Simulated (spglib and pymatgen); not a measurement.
## NdHSO5 in P2₁/c

Space group P2₁/c (No. 14); a = 4.480 Å, b = 12.446 Å, c = 7.032 Å, α = γ = 90.00°, β = 111.36°

```json
[
 {"atom": "Nd", "site": "4e", "symmetry": "1", "x": "0.3360", "y": "0.0641", "z": "0.1981"},
 {"atom": "H", "site": "4e", "symmetry": "1", "x": "0.2901", "y": "0.8444", "z": "0.0253"},
 {"atom": "S", "site": "4e", "symmetry": "1", "x": "0.0940", "y": "0.3544", "z": "0.1126"},
 {"atom": "O", "site": "4e", "symmetry": "1", "x": "0.7360", "y": "0.0858", "z": "0.0412"},
 {"atom": "O", "site": "4e", "symmetry": "1", "x": "0.1996", "y": "0.6656", "z": "0.0611"},
 {"atom": "O", "site": "4e", "symmetry": "1", "x": "0.0284", "y": "0.4036", "z": "0.2838"},
 {"atom": "O", "site": "4e", "symmetry": "1", "x": "0.2999", "y": "0.4313", "z": "0.0501"},
 {"atom": "O", "site": "4e", "symmetry": "1", "x": "0.2719", "y": "0.2546", "z": "0.1804"}
]
```

Question: Decompose the zone-centre vibrations into irreducible representations and say which are IR or Raman active.

Answer: Point group 2/m, 32 atoms in the primitive cell, 96 modes. Γ = 24Ag + 24Bg + 24Au + 24Bu. Acoustic: Au + 2Bu. IR active: 23Au + 22Bu. Raman active: 24Ag + 24Bg. Silent: none. (Labels as in phonopy's character tables, standard setting.)

The structure is the DFT-relaxed one (GGA, GGA+U or r2SCAN) of Materials Project entry mp-23831. By spglib and pymatgen, symprec 0.01 Å.
